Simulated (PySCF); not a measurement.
Gas-phase reaction: B2O + 3 HF ⇌ BF2OH + BH2F

Method: PySCF energies plus ideal-gas RRHO corrections (1 bar). S°(298 K) at PBE0/def2-TZVP differs from the NASA 1993 table for B2O (+19 J/mol/K); whether the harmonic model or the table's entry is off was not settled. † marks an energy on the PBE0/def2-TZVP geometry and frequencies; other levels use their own. 6-31G* has spherical d functions here. All species are closed-shell singlets. BF2OH, BH2F: computed as isolated molecules; such fragments, hydroxides, amides, oligomers or adducts are transient or little studied in the gas. The harmonic model lacks anharmonicity and excited electronic states, which grow with temperature; levels with a mode under 35 cm⁻¹ are left out. Strong static correlation: B2O. Internal rotation in BF2OH is treated as a harmonic vibration of one conformer, which makes the entropy rough. Soft modes under 120 cm⁻¹ make the harmonic entropy rough for B2O.

ΔH° and ΔS° at 298 K: HF/6-31G* -868 kJ, -261 J/K; HF/def2-TZVP† -775 kJ, -273 J/K; PBE/def2-SVP -909 kJ, -255 J/K.

**Question.** With the heat capacities included, give log10 K (1 bar) at 600, 1400, 1600, 1800, 2000 K from HF/6-31G*, HF/def2-TZVP†, PBE/def2-SVP.

**Answer.** 
```csv
T (K),HF/6-31G*,HF/def2-TZVP†,PBE/def2-SVP
600,61.6,52.9,65.5
1400,18.0,14.0,20.0
1600,14.0,10.4,15.8
1800,10.8,7.6,12.5
2000,8.3,5.4,9.9
```
